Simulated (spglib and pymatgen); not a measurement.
Space group Pnma (No. 62); a = 12.529 Å, b = 4.056 Å, c = 6.266 Å, α = 90.00°, β = 90.00°, γ = 90.00°

```csv
atom,site,symmetry,x,y,z
Ag,4c,.m.,0.1581,0.7500,0.0782
As,4c,.m.,0.0106,0.7500,0.3713
Se,4c,.m.,0.1600,0.2500,0.8016
```

All Ag atoms are moved by 0.15 Å along [110], the rest is kept.

Q: What space group results, and how do the sites split?

A: Monoclinic, point group m (order 2, from 8), Pearson symbol mP12. Sites in one of the equivalent settings:

Space group Pc (No. 7); a = 4.0564 Å, b = 6.2661 Å, c = 12.5287 Å, α = β = γ = 90.00°

| atom | site | symmetry | x | y | z |
|---|---|---|---|---|---|
| Ag | 2a | 1 | 0.2614 | 0.3282 | 0.3533 |
| Ag | 2a | 1 | 0.7614 | 0.1718 | 0.6695 |
| As | 2a | 1 | 0.2500 | 0.6213 | 0.4894 |
| As | 2a | 1 | 0.7500 | 0.1213 | 0.0106 |
| Se | 2a | 1 | 0.2500 | 0.5516 | 0.1600 |
| Se | 2a | 1 | 0.7500 | 0.0516 | 0.3400 |

Structure: Materials Project mp-985442, relaxed with DFT. (spglib and pymatgen; tolerance 0.01 Å.)
